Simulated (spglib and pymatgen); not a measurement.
Sr2Pr(FeO3)3 in C2/m

Space group C2/m (No. 12); a = 9.594 Å, b = 5.531 Å, c = 13.570 Å, α = 90.00°, β = 90.63°, γ = 90.00°

| atom | site | symmetry | x | y | z |
|---|---|---|---|---|---|
| Sr | 4i | m | 0.1676 | 0.0000 | 0.0840 |
| Sr | 4i | m | 0.1652 | 0.0000 | 0.5828 |
| Pr | 4i | m | 0.0076 | 0.5000 | 0.2495 |
| Fe | 4i | m | 0.1665 | 0.0000 | 0.8340 |
| Fe | 2d | 2/m | 0.0000 | 0.5000 | 0.5000 |
| Fe | 2b | 2/m | 0.0000 | 0.5000 | 0.0000 |
| Fe | 4i | m | 0.1667 | 0.0000 | 0.3345 |
| O | 8j | 1 | 0.4328 | 0.2429 | 0.0958 |
| O | 8j | 1 | 0.0960 | 0.2533 | 0.4212 |
| O | 8j | 1 | 0.2297 | 0.2550 | 0.2435 |
| O | 4i | m | 0.1790 | 0.5000 | 0.0714 |
| O | 4i | m | 0.0144 | 0.0000 | 0.7368 |
| O | 4i | m | 0.3519 | 0.0000 | 0.3967 |

Decompose the zone-centre vibrations into irreducible representations and say which are IR or Raman active.

Point group 2/m, 30 atoms in the primitive cell, 90 modes. Γ = 25Ag + 17Bg + 19Au + 29Bu. Acoustic: Au + 2Bu. IR active: 18Au + 27Bu. Raman active: 25Ag + 17Bg. Silent: none. (Labels as in phonopy's character tables, standard setting.)

The structure is the DFT-relaxed one (GGA, GGA+U or r2SCAN) of Materials Project entry mp-1218794. Worked out with spglib and pymatgen to 0.01 Å.
